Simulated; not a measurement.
We look at the strain energy of TeO2, cell A over cell B. The value is E(A) − E(B), in meV per atom.

A: TeO2 (P2₁2₁2₁), 12 atoms in the cell, strained: lattice held at the given values, k-point mesh 6×6×4 on the run's own vectors.
```xyz
12
Lattice="4.8983 0.0000 0.0000 0.0000 4.7535 0.0000 0.0000 0.0000 7.6541" Properties=species:S:1:pos:R:3 pbc="T T T"
Te     0.1170     0.1023    -0.0054
Te     2.3321     2.4790     5.7460
Te     4.7813     4.6512     3.8217
Te     2.5661     2.2745     1.9189
O      1.2044     0.6875     1.4607
O      1.8060     3.6277     7.1878
O      3.6938     4.0660     5.2878
O      3.0923     1.1258     3.3608
O      3.6536     1.6892     0.4528
O      4.2551     3.5025     2.3798
O      1.2447     3.0642     4.2799
O      0.6431     1.2510     6.2069
```

B: TeO2 (P4₃2₁2), 12 atoms in the cell, k-point mesh 8×8×6 on the run's own vectors.
```xyz
12
Lattice="4.9934 0.0000 0.0000 0.0000 4.9934 0.0000 0.0000 0.0000 7.6552" Properties=species:S:1:pos:R:3 pbc="T T T"
Te     0.1715     0.1715     0.0000
Te     2.3252     2.6682     5.7414
Te     4.8220     4.8220     3.8276
Te     2.6682     2.3252     1.9138
O      1.2761     0.7279     1.4531
O      1.7688     3.7728     7.1946
O      3.7174     4.2656     5.2808
O      3.2246     1.2207     3.3670
O      3.7728     1.7688     0.4607
O      4.2656     3.7174     2.3745
O      1.2207     3.2246     4.2883
O      0.7279     1.2761     6.2021
```

All numbers come from an electronic-structure code, plane waves with PAW, the program's default PAW set, cutoff 420 eV, 500 eV for r2SCAN. The structures are at rest with PBE, within the held lattices; other levels are single points on them. HSE06 runs on coarser k-point meshes, mended by the PBE difference between the two meshes. Neutral cells; Fermi-Dirac smearing of at most 0.05 eV in the solids, energies taken to zero width. The lattices are those relaxed with PBE or held as stated, so at other levels the solids can be strained, which adds to the spread. A dispersion term (D3(BJ), or D4 for r2SCAN) was computed beside these levels and is taken off wherever the name lacks it. The PAW files were made for PBE and serve at the other functionals too. Space groups of crystals are read within 0.01 Å. No zero-point or thermal terms. No structure search was made; lower ones may exist. Spin-orbit coupling is left out.

Levels: PBE, PBE+D3(BJ), RPBE, r2SCAN, HSE06, HSE06+D3(BJ).

Question: Which lies lower at each level?

Answer: TeO2 (P4₃2₁2) (B): PBE (9), RPBE (27); TeO2 (P2₁2₁2₁) (A): PBE+D3(BJ) (-7), r2SCAN (-6), HSE06+D3(BJ) (-18); too close to call: HSE06 (-1) (values in meV/atom; within 2 meV/atom of zero counts as too close to call). The levels shown span 45 meV/atom, from HSE06+D3(BJ) (-18) to RPBE (27). They disagree on the sign.
